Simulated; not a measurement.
**Optical spectrum of GaP, level by level**

Aim: to see which settings the spectrum of GaP depends on, and what each costs.

Program: an electronic-structure code. Level of theory: DFT, PBE, plane-wave PAW, default files, scalar-relativistic, independent-particle optical response without local fields. Results are calculated unless marked as measured.

In doubt: masses and optical values from hybrid runs of this build are listed as unsure, which bears on optical spectra.

## Step 1: Starting point

The structure is cubic, space group F-43m (No. 216). Conventional cell: a = 5.451 Å, b = 5.451 Å, c = 5.451 Å, α = 90.00°, β = 90.00°, γ = 90.00°. Ga has 4 P at 2.36 Å nearest. Nearest to P lie 4 Ga at 2.36 Å. Farther neighbours are not listed.

Structure file:

```cif
data_structure
_symmetry_space_group_name_H-M 'F-43m'
_symmetry_Int_Tables_number 216
_cell_length_a 5.4505
_cell_length_b 5.4505
_cell_length_c 5.4505
_cell_angle_alpha 90.000
_cell_angle_beta 90.000
_cell_angle_gamma 90.000
_cell_volume 161.92
loop_
_atom_site_label
_atom_site_type_symbol
_atom_site_symmetry_multiplicity
_atom_site_Wyckoff_symbol
_atom_site_fract_x
_atom_site_fract_y
_atom_site_fract_z
_atom_site_occupancy
Ga1 Ga 4 a 0.00000 0.00000 0.00000 1
P1 P 4 c 0.25000 0.25000 0.25000 1
```

## Step 2: Spectrum

The spectrum is a sum over vertical transitions between filled and empty bands at the fixed density, so many empty bands are needed.

Contents of input.yaml:

```yaml
crystal:
  lattice:
    - [0.0, 2.72525, 2.72525]
    - [2.72525, 0.0, 2.72525]
    - [2.72525, 2.72525, 0.0]
  atoms:
    - { symbol: Ga, position: [0.0, 0.0, 0.0] }
    - { symbol: P, position: [0.75, 0.75, 0.75] }
kpoints:
  mp_grid: { grid: [7, 7, 7] }
scf:
  occupations: { method: fixed }
hamiltonian:
  xc: pbe
  pseudopotentials: { kind: paw }
output:
  optics:
    e_range: [0, 20]
    de: 0.05
    sigma: 0.1
    nscf_kmesh: { grid: [10, 10, 10] }
    bands: { spectra_wanted_up_to: 20 }
```

Command:

```
dft run input.yaml --threads 4 --pin off --max-ram 8192MiB --backend cpu --events-out ev --progress --plain --runs-dir out
```

Numbers of over 12 decimals in the logs are rounded to 6 here.

Log:

```text
[...]
Crystal: 2 atoms, lattice volume = 40.481 Å³
Basis set: ecut = 420 eV, 749 PW (Γ)
Bands: 13, of which v1, the nominal top of the filled ones, is band 9 counted from 1 (8 counted from 0)
[...]
Space group: F-43m (ITA 216), of the structure as read, at distance tolerance 3.4e-5 Å
k-points: 20 of 343 (time reversal used)
[...]
preconditioner: auto → none  [insulator: Δε(μ)=1.580 eV  Ē_g=15.508 eV  n_scr=14 (ndim 8)  ℏωp=24.8 eV  f_vac=0.011  ε∞_Penn≈3.5]
[...]
SCF 1 converged in 9 iterations: F = -4539.544212 eV  dr2 = 7.62e-12
[...]
SCF converged after 9 iterations
Free energy (F): -4539.544212 eV
[...]
Fermi energy:    7.087828 eV
[...]
(head of the table of spectra)
# eps_inf(xx yy zz) = 10.893423 10.893423 10.893423
# eps_inf_bands = all
# eps_inf_summed_bands(xx yy zz) = 10.846811 10.846811 10.846811
# eps_inf_completed(xx yy zz) = 10.893423 10.893423 10.893423
# k_sum = mesh_cells
# eps2_relative_error = 0.0027
# eps_inf_relative_error = 0.0037
# f_sum_n_eff(xx yy zz) = 8.716973 8.716973 8.716973 of n_electrons = 18.000000
# f_sum_n_eff_momentum_only(xx yy zz) = 8.952611 8.952611 8.952611
# n_bands = 30
# n_bands_set_by = photon_energy
# valid_up_to_ev = 29.195713
# evaluated_top_ev = 47.800000
# all_electron_strengths = true
# band_completion = completed
# lanczos_steps = 7
# wanted_up_to_ev = 20.000000
# change_inside_cells = 0.0002 (estimated)
```

Wall time 6.7 s (4 threads of Arm Neoverse V2, shared host); peak memory 0.57 GiB.

Read-outs, printed or worked out from the files:

```
electronic dielectric constant ε∞, mean over x, y and z (by symmetry where fewer were run)                                                          : 10.89
absorption onset, first axis (α over 10⁴ cm⁻¹, or the direct gap if that lies higher)                                                               : 1.905 eV
main peak of Im epsilon, first axis                                                                                                                 : 4.479 eV
centre of weight of the strongest loss peak in the window                                                                                           : 15.98 eV
photocurrent from vertical transitions in a film 500 nm thick on a perfect mirror (two passes), AM1.5G, no front reflection, all carriers collected : 16.68 mA/cm²
least direct gap on the mesh                                                                                                                        : 1.828 eV
bands summed                                                                                                                                        : 30
spectra valid up to                                                                                                                                 : 29.20 eV
program's estimate of the k-sum error in Im epsilon                                                                                                 : 0.27 %
electrons in the f-sum                                                                                                                              : 8.717
```

The Im ε, any direction has structure finer than the step of the table below, so its rows give means over 0.5 eV, whole bins alone (the curve runs from 0 to 20 eV). Peaks (eV: height): 4.50: 41.8.

The Im ε, any direction by photon energy; means over each step:

photon energy (eV), Im ε, any direction and a bar:
```
      1.5        0.0 
      2.0        0.6 #
      2.5        2.3 ##
      3.0       12.5 ############
      3.5       11.3 ###########
      4.0       17.7 #################
      4.5       31.2 ##############################
      5.0       14.8 ##############
      5.5       12.1 ############
      6.0       10.6 ##########
      6.5        6.6 ######
      7.0        4.6 ####
      7.5        3.4 ###
      8.0        2.6 ###
      8.5        2.6 ##
      9.0        2.2 ##
      9.5        1.6 ##
     10.0        1.5 #
     10.5        1.1 #
     11.0        0.9 #
     11.5        0.7 #
     12.0        0.6 #
     12.5        0.5 #
     13.0        0.4 
     13.5        0.4 
     14.0        0.3 
     14.5        0.3 
     15.0        0.2 
     15.5        0.2 
     16.0        0.2 
     16.5        0.2 
     17.0        0.2 
     17.5        0.2 
     18.0        0.2 
     18.5        0.2 
     19.0        0.3 
     19.5        0.2
```

## Step 3: Base functional on a coarse mesh, 7×7×7

A hybrid is affordable only on a coarse mesh and without interpolation, so the base functional is run as a yardstick in that way too.

input.yaml, the sections that differ from step 2:

```yaml
kpoints:
  mp_grid: { grid: [5, 5, 5] }
scf:
  occupations: { method: fixed }
  n_extra_bands: 12
output:
  optics:
    e_range: [0, 15]
    de: 0.05
    sigma: 0.2
    nscf_kmesh: { grid: [7, 7, 7] }
    kdotp_interpolation: "off"
    bands: scf
# crystal, hamiltonian: as in step 2
```

Log:

```text
[...]
Crystal: 2 atoms, lattice volume = 40.481 Å³
Basis set: ecut = 420 eV, 749 PW (Γ)
Bands: 21, of which v1, the nominal top of the filled ones, is band 9 counted from 1 (8 counted from 0)
[...]
k-points: 10 of 125 (time reversal used)
[...]
SCF 1 converged in 10 iterations: F = -4539.504569 eV  dr2 = 3.54e-13
[...]
SCF converged after 10 iterations
Free energy (F): -4539.504569 eV
[...]
Fermi energy:    7.103257 eV
[...]
(head of the table of spectra)
# eps_inf(xx yy zz) = 12.282408 12.282408 12.282408
# eps_inf_bands = summed_by_request
# eps_inf_summed_bands(xx yy zz) = 12.282408 12.282408 12.282408
# k_sum = mesh_points (output.optics.kdotp_interpolation: off)
# eps_inf_relative_error = 0.1687
# f_sum_n_eff(xx yy zz) = 8.296544 8.296544 8.296544 of n_electrons = 18.000000
# f_sum_n_eff_momentum_only(xx yy zz) = 8.778781 8.778781 8.778781
# n_bands = 21
# valid_up_to_ev = 18.557232
# evaluated_top_ev = 39.800000
# all_electron_strengths = true
```

Wall time 1.2 s (4 threads); peak memory 0.28 GiB.

Read-outs, printed or worked out from the files:

| Property | Result |
| --- | --- |
| electronic dielectric constant ε∞, mean over x, y and z (by symmetry where fewer were run) | 12.28 |
| least direct gap on the mesh | 1.825 eV |
| bands summed | 21 |
| spectra valid up to | 18.56 eV |
| electrons in the f-sum | 8.297 |

The sum runs over mesh points 0.29 Å⁻¹ apart with no interpolation, so peaks are partly noise of the mesh and static values carry its error.

The runs together. The Im ε by photon energy; read off at these points:

| photon energy (eV) | base run | base functional on a coarse mesh, 7×7×7 |
| --- | --- | --- |
| 1.00 | 0 | 0 |
| 1.50 | 0 | 0.290 |
| 2.00 | 0.637 | 1.87 |
| 2.50 | 1.76 | 5.04 |
| 2.80 | 10.4 | 31.5 |
| 3.00 | 13.6 | 9.93 |
| 3.50 | 11.0 | 7.99 |
| 4.00 | 18.2 | 25.0 |
| 4.35 | 29.7 | 44.7 |
| 4.50 | 41.8 | 36.4 |
| 5.00 | 14.2 | 5.23 |
| 5.50 | 11.6 | 9.28 |
| 6.00 | 10.00 | 10.8 |
| 6.50 | 6.54 | 10.5 |
| 7.00 | 4.57 | 5.91 |
| 7.50 | 3.35 | 2.52 |
| 8.00 | 2.62 | 2.69 |
| 8.50 | 2.65 | 0.922 |
| 9.00 | 2.13 | 1.50 |
| 9.50 | 1.59 | 2.33 |
| 10.00 | 1.51 | 1.85 |
| 10.50 | 1.11 | 0.602 |
| 11.00 | 0.903 | 1.02 |
| 11.50 | 0.727 | 0.707 |
| 12.00 | 0.591 | 0.743 |
| 12.50 | 0.554 | 0.519 |
| 13.00 | 0.425 | 0.434 |
| 13.50 | 0.360 | 0.459 |
| 14.00 | 0.321 | 0.400 |
| 14.50 | 0.270 | 0.203 |
| 15.00 | 0.229 | 0.108 |
| 15.50 | 0.181 | - |
| 16.00 | 0.187 | - |
| 16.50 | 0.212 | - |
| 17.00 | 0.223 | - |
| 17.50 | 0.243 | - |
| 18.00 | 0.172 | - |
| 18.50 | 0.203 | - |
| 19.00 | 0.276 | - |
| 19.50 | 0.188 | - |
| 20.00 | 0.208 | - |

ε∞ goes from 10.9 to 12.3 and the least direct gap hardly moves (1.828 to 1.825 eV), in 18 % of the base run's time. The lines are 0.2 eV wide here and 0.1 eV there, which moves peaks by itself. This run lacks the estimate for the higher bands; the summed bands alone gave 10.8 in the other.

## Step 4: Hybrid HSE06

A hybrid functional mixes in exact exchange, which opens the gap towards quasiparticle values at a higher cost.

This step: DFT, HSE06, plane-wave PAW, default files, scalar-relativistic, independent-particle optical response without local fields.

input.yaml, the sections that differ from step 3:

```yaml
hamiltonian:
  xc: hse06
  pseudopotentials: { kind: paw }
output:
  optics:
    e_range: [0, 15]
    de: 0.05
    sigma: 0.2
    nscf_kmesh: { grid: [8, 8, 8] }
    bands: scf
# crystal, kpoints, scf: as in step 3
```

Log:

```text
[...]
Crystal: 2 atoms, lattice volume = 40.481 Å³
Basis set: ecut = 420 eV, 749 PW (Γ)
Bands: 21, of which v1, the nominal top of the filled ones, is band 9 counted from 1 (8 counted from 0)
[...]
k-points: 10 of 125 (time reversal used)
[...]
SCF 4 converged in 3 iterations: F = -4540.573853 eV  dr2 = 6.20e-12
[...]
Free energy (F): -4540.573853 eV
[...]
Fermi energy:    6.655838 eV
[...]
(head of the table of spectra)
# eps_inf(xx yy zz) = 8.530404 8.530404 8.530404
# eps_inf_bands = summed_by_request
# eps_inf_summed_bands(xx yy zz) = 8.530404 8.530404 8.530404
# k_sum = mesh_points (a hybrid's exchange is known at the k-points alone)
# f_sum_n_eff(xx yy zz) = 9.197126 9.197126 9.197126 of n_electrons = 18.000000
# f_sum_n_eff_momentum_only(xx yy zz) = 7.566169 7.566169 7.566169
# n_bands = 21
# valid_up_to_ev = 11.670574
# loss_band_truncation_warned_of = loss_summed_bands_xx loss_summed_bands_yy loss_summed_bands_zz
# evaluated_top_ev = 44.250000
# all_electron_strengths = true
```

Run time: 3.3 min. Hardware: 4 threads; peak memory 0.82 GiB.

Numbers from this step:

```
electronic dielectric constant ε∞, mean over x, y and z (by symmetry where fewer were run) : 8.530
least direct gap on the mesh                                                               : 2.813 eV
spectra valid up to                                                                        : 11.67 eV
electrons in the f-sum                                                                     : 9.197
```

The sum runs over mesh points 0.25 Å⁻¹ apart with no interpolation, so peaks are partly noise of the mesh and static values carry its error.

The runs together. Table of Im ε by photon energy; read off at these points:

| photon energy (eV) | yardstick | hybrid HSE06 |
| --- | --- | --- |
| 1.00 | 0 | 0 |
| 1.50 | 0.290 | 0 |
| 1.80 | 3.98 | 0 |
| 2.00 | 1.87 | 0 |
| 2.50 | 5.04 | 0.125 |
| 2.80 | 31.5 | 1.44 |
| 3.00 | 9.93 | 0.602 |
| 3.50 | 7.99 | 6.35 |
| 4.00 | 25.0 | 3.21 |
| 4.35 | 44.7 | 5.42 |
| 4.50 | 36.4 | 9.14 |
| 5.00 | 5.23 | 23.0 |
| 5.35 | 5.89 | 34.6 |
| 5.50 | 9.28 | 25.0 |
| 5.80 | 16.2 | 4.27 |
| 6.00 | 10.8 | 6.60 |
| 6.50 | 10.5 | 11.6 |
| 7.00 | 5.91 | 18.2 |
| 7.50 | 2.52 | 5.01 |
| 8.00 | 2.69 | 5.05 |
| 8.50 | 0.922 | 3.72 |
| 9.00 | 1.50 | 1.42 |
| 9.50 | 2.33 | 1.94 |
| 10.00 | 1.85 | 3.48 |
| 10.50 | 0.602 | 2.36 |
| 11.00 | 1.02 | 1.75 |
| 11.50 | 0.707 | 0.968 |
| 12.00 | 0.743 | - |
| 12.50 | 0.519 | - |
| 13.00 | 0.434 | - |
| 13.50 | 0.459 | - |
| 14.00 | 0.400 | - |
| 14.50 | 0.203 | - |
| 15.00 | 0.108 | - |

Against “base functional on a coarse mesh, 7×7×7”: ε∞ goes from 12.3 to 8.53 and the least direct gap goes from 1.82 to 2.81 eV, at 166 times that run's time.

## Step 5: Functional r2SCAN

Against step 2, at the same geometry, the functional and the cutoff change.

Total energies of two functionals don't compare. The cutoff isn't typed and follows the default for these files.

One rung up from the GGA: a meta-GGA.

This step: DFT, r2SCAN, plane-wave PAW, default files, scalar-relativistic, independent-particle optical response without local fields.

Contents of input.yaml:

```yaml
crystal:
  lattice:
    - [0.0, 2.72525, 2.72525]
    - [2.72525, 0.0, 2.72525]
    - [2.72525, 2.72525, 0.0]
  atoms:
    - { symbol: Ga, position: [0.0, 0.0, 0.0] }
    - { symbol: P, position: [0.75, 0.75, 0.75] }
kpoints:
  mp_grid: { grid: [7, 7, 7] }
scf:
  occupations: { method: fixed }
hamiltonian:
  xc: r2scan
  pseudopotentials: { kind: paw }
output:
  optics:
    e_range: [0, 20]
    de: 0.05
    sigma: 0.1
    nscf_kmesh: { grid: [10, 10, 10] }
    bands: { spectra_wanted_up_to: 20 }
```

Log:

```text
[...]
Crystal: 2 atoms, lattice volume = 40.481 Å³
Basis set: ecut = 500 eV, 965 PW (Γ), exchange–correlation on 120×120×120 points (64 copies of the dense FFT grid, shifted against one another)
Bands: 13, of which v1, the nominal top of the filled ones, is band 9 counted from 1 (8 counted from 0)
[...]
k-points: 20 of 343 (time reversal used)
[...]
SCF 1 converged in 9 iterations: F = -4550.479722 eV  dr2 = 2.56e-12
[...]
SCF converged after 9 iterations
Free energy (F): -4550.479722 eV
[...]
Fermi energy:    6.901213 eV
[...]
(head of the table of spectra)
# eps_inf(xx yy zz) = 9.543285 9.543285 9.543285
# eps_inf_bands = all
# eps_inf_summed_bands(xx yy zz) = 9.498187 9.498187 9.498187
# eps_inf_completed(xx yy zz) = 9.543285 9.543285 9.543285
# k_sum = mesh_cells
# eps2_relative_error = 0.0027
# eps_inf_relative_error = 0.0037
# f_sum_n_eff(xx yy zz) = 9.143429 9.143429 9.143429 of n_electrons = 18.000000
# f_sum_n_eff_momentum_only(xx yy zz) = 8.487850 8.487850 8.487850
# n_bands = 30
# n_bands_set_by = photon_energy
# valid_up_to_ev = 30.711167
# evaluated_top_ev = 50.050000
# all_electron_strengths = true
# band_completion = completed
# lanczos_steps = 8
# wanted_up_to_ev = 20.000000
# change_inside_cells = 0.0002 (estimated)
```

Wall time 11 s (4 threads); peak memory 0.69 GiB.

Numbers from this step:

```
electronic dielectric constant ε∞, mean over x, y and z (by symmetry where fewer were run)                                                          : 9.543
absorption onset, first axis (α over 10⁴ cm⁻¹, or the direct gap if that lies higher)                                                               : 2.433 eV
main peak of Im epsilon, first axis                                                                                                                 : 4.864 eV
centre of weight of the strongest loss peak in the window                                                                                           : 16.56 eV
photocurrent from vertical transitions in a film 500 nm thick on a perfect mirror (two passes), AM1.5G, no front reflection, all carriers collected : 6.974 mA/cm²
least direct gap on the mesh                                                                                                                        : 2.365 eV
bands summed                                                                                                                                        : 30
spectra valid up to                                                                                                                                 : 30.71 eV
electrons in the f-sum                                                                                                                              : 9.143
```

The Im ε has structure finer than the step of the table below, so its rows give means over 1 eV, whole bins alone (the curve runs from 0 to 20 eV). Peaks (eV: height): base run 4.5: 41.8; functional r2SCAN 4.8: 39.6.

The runs together. The Im ε by photon energy; means over each step:

| photon energy (eV) | base run | functional r2SCAN |
| --- | --- | --- |
| 1 | 0 | 0 |
| 2 | 0.645 | 0.0473 |
| 3 | 9.91 | 4.69 |
| 4 | 19.8 | 12.8 |
| 5 | 17.8 | 22.9 |
| 6 | 10.1 | 11.7 |
| 7 | 4.71 | 6.13 |
| 8 | 2.70 | 3.28 |
| 9 | 2.17 | 2.43 |
| 10 | 1.42 | 1.69 |
| 11 | 0.905 | 1.16 |
| 12 | 0.611 | 0.748 |
| 13 | 0.437 | 0.541 |
| 14 | 0.323 | 0.384 |
| 15 | 0.225 | 0.297 |
| 16 | 0.191 | 0.205 |
| 17 | 0.232 | 0.198 |
| 18 | 0.192 | 0.232 |
| 19 | 0.226 | 0.186 |

ε∞ goes from 10.9 to 9.54, the least direct gap goes from 1.83 to 2.37 eV, the onset goes from 1.90 to 2.43 eV and the main peak goes from 4.48 to 4.86 eV, at 1.6 times the base run's time.

(Continued in part 2 of 2.)

[Logs are printed without paths, hosts, clocks, repeated set-up lines and the standing remarks that a program may print on its own settings, such as how far it seeks lower states.]

[Hosts, paths, dates, database ids (printed as entryN), source tags and the programs' standing remarks are cut or masked in the printed files.]
